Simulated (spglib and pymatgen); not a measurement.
Total pair distribution g(r) of the ideal crystal, all pairs weighted alike, broadened by a Gaussian of σ = 0.08 Å:

```tsv
r (Å)	g(r)
1.8	0.00
1.9	0.02
2.0	0.38
2.1	1.33
2.2	1.05
2.3	0.52
2.4	1.20
2.5	1.38
2.6	1.55
2.7	1.82
2.8	1.57
2.9	1.41
3.0	1.75
3.1	1.47
3.2	1.17
3.3	1.06
3.4	0.85
3.5	1.01
3.6	1.13
3.7	0.87
3.8	0.55
3.9	0.41
4.0	0.37
4.1	0.51
4.2	0.70
4.3	0.80
4.4	0.61
4.5	0.73
4.6	0.93
4.7	1.18
4.8	1.51
4.9	1.52
5.0	1.58
5.1	1.76
5.2	1.72
5.3	1.58
5.4	1.13
5.5	0.65
5.6	0.43
5.7	0.42
5.8	0.43
5.9	0.44
6.0	0.57
```

Task: Pick the candidate that matches the pair distribution.
A) Sr4BiO7, P2₁ (No. 4), a = 7.0487 Å, b = 6.1882 Å, c = 9.4222 Å, α = γ = 90.00°, β = 101.26°
B) Sr5(BiO4)3, P-1 (No. 2), a = 5.9622 Å, b = 6.1347 Å, c = 8.5052 Å, α = 89.71°, β = 89.83°, γ = 89.99°
C) SrH2O2, Pnma (No. 62), a = 9.8384 Å, b = 3.9130 Å, c = 6.0106 Å, α = β = γ = 90.00°
D) Sr4Ti3O10, I4/mmm (No. 139), a = b = 3.9107 Å, c = 28.1832 Å, α = β = γ = 90.00°

Result: A, Sr4BiO7, P2₁ (No. 4), a = 7.0487 Å, b = 6.1882 Å, c = 9.4222 Å, α = γ = 90.00°, β = 101.26°

Other candidates: SrH2O2, DFT-relaxed, Materials Project mp-27425; Sr4Ti3O10, DFT-relaxed, Materials Project mp-31213; Sr5(BiO4)3, DFT-relaxed, Materials Project mp-33444.

The structure is the DFT-relaxed one (GGA, GGA+U or r2SCAN) of Materials Project entry mp-1191534. Analysis: spglib and pymatgen, 0.01 Å.
